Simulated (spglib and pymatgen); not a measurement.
```
CELL_PARAMETERS angstrom
      6.27561     0.00000     0.00000
     -3.13781     5.43484     0.00000
      0.00000     0.00000     9.90717
ATOMIC_POSITIONS crystal
  Ca 0.33333 0.66667 0.43809
  Ca 0.66667 0.33333 0.56191
  Ca 0.66667 0.33333 0.93809
  Ca 0.33333 0.66667 0.06191
  Mg 0.16800 0.33600 0.75000
  Mg 0.83200 0.66400 0.25000
  Mg 0.83200 0.16800 0.25000
  Mg 0.16800 0.83200 0.75000
  Mg 0.66400 0.83200 0.75000
  Mg 0.33600 0.16800 0.25000
  Mg 0.00000 0.00000 0.00000
  Mg 0.00000 0.00000 0.50000
```

Q: Convert this structure to an XYZ file.

A: 
```xyz
12
Lattice="6.2756 0.0000 0.0000 -3.1378 5.4348 0.0000 0.0000 0.0000 9.9072" Properties=species:S:1:pos:R:3 pbc="T T T"
Ca     0.0000     3.6232     4.3402
Ca     3.1378     1.8116     5.5669
Ca     3.1378     1.8116     9.2938
Ca     0.0000     3.6232     0.6134
Mg     0.0000     1.8261     7.4304
Mg     3.1378     3.6087     2.4768
Mg     4.6942     0.9131     2.4768
Mg    -1.5564     4.5218     7.4304
Mg     1.5564     4.5218     7.4304
Mg     1.5814     0.9131     2.4768
Mg     0.0000     0.0000     0.0000
Mg     0.0000     0.0000     4.9536
```

Coordinates from mp-2432 of the Materials Project (computed, not measured). By spglib and pymatgen, symprec 0.01 Å.
